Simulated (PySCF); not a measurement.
Constitutional and geometric isomers with formula C5H8. All species are isolated molecules in the gas phase. One relaxed conformer stands for each flexible species; it need not be the lowest. Strings in code marks are SMILES.

These are PBE-D3(BJ)/def2-TZVP // B3LYP-D3(BJ)/def2-TZVP in PySCF values and carry that method's errors. All candidates: neutral, multiplicity 1. Delta-SCF ions had no search for a lower state. Excitations are Tamm–Dancoff values on a coarser integration grid. The basis has no diffuse functions, so Rydberg states are missing or too high.

```json
{
 "HOMO–LUMO gap": "6.52 eV",
 "vertical ionisation energy (Delta-SCF)": "9.80 eV",
 "S1 excitation (TDA)": "6.57 eV"
}
```

Q: Identify which member has these values.
A) `C#CCCC`
B) `CC1=C(C)C1`
C) `C=C/C=C/C` (C–C–C–C torsion 180°)
D) `CC1=CCC1`

A: A, `C#CCCC`. The others give `CC1=CCC1`: 5.38 eV, 8.82 eV, 6.41 eV; `C=C/C=C/C` (C–C–C–C torsion 180°): 3.95 eV, 8.38 eV, 6.01 eV; `CC1=C(C)C1`: 5.24 eV, 8.47 eV, 5.91 eV
